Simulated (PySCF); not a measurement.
CF₃O₃S (SMILES [O]S(=O)(=O)C(F)(F)F), doublet, at a GFN2-xTB geometry. Base run: MP2/def2-SVP (PySCF).

Here is a job for PySCF.
```python
from pyscf import gto, scf, mp

mol = gto.Mole()
mol.atom = '''
    O     1.33325411   -0.33237078    1.18743051
    S     0.96999845   -0.04063179   -0.16149096
    O     1.09792580    1.29900405   -0.63653397
    O     0.91855510   -1.10694867   -1.10857983
    C    -0.98006226    0.04105335    0.16316644
    F    -1.17550676    0.98824977    1.03556612
    F    -1.33314387   -1.12618378    0.62071607
    F    -1.53995844    0.30752422   -0.98224630
'''
mol.basis = 'def2-svp'
mol.spin = 1
mol.verbose = 4
mol.build()

mf = scf.UHF(mol)
mf.kernel()

pt = mp.MP2(mf, frozen=12)
pt.kernel()
print('E(MP2) = %.10f' % pt.e_tot)
```

Each row names what was changed in the base input (with any setting that the change needs).

```tsv
change	basis functions	E (Eh)	MP2 correlation (Eh)	SCF-reference HOMO (eV)	SCF-reference dipole (D)	core-seconds (rough)
base	116	-958.87023	-1.37714	-14.11	1.90	9
basis = STO-3G	44	-945.93108	-0.29311	-8.15	2.02	1
basis = 6-31G	76	-958.43705	-0.92728	-14.42	1.92	5
basis = 3-21G	76	-953.71884	-0.90175	-13.86	1.93	3
basis = pcseg-0	76	-956.55783	-0.95174	-14.53	1.76	3
basis = 6-31G*	116	-959.37774	-1.30908	-13.97	2.13	10
basis = pc-1	116	-959.27981	-1.38029	-14.20	1.95	10
basis = def2-SV(P)	116	-958.87023	-1.37714	-14.11	1.90	10
basis = 6-31G**	116	-959.37774	-1.30908	-13.97	2.13	10
basis = cc-pVDZ	116	-959.48181	-1.38338	-13.86	1.98	10
basis = pcseg-1	116	-959.25996	-1.37853	-14.20	1.93	9
basis = cc-pV(D+d)Z	121	-959.53594	-1.38813	-13.79	1.99	10
basis = 6-31+G*	148	-959.41782	-1.33343	-14.14	1.98	30
```

Totals compare only among sets that treat the same electrons; sets with core potentials leave the core out.

Open shells are given as the SCF converged; they aren't shown to be the lowest states, and a large step between rows can be another state.
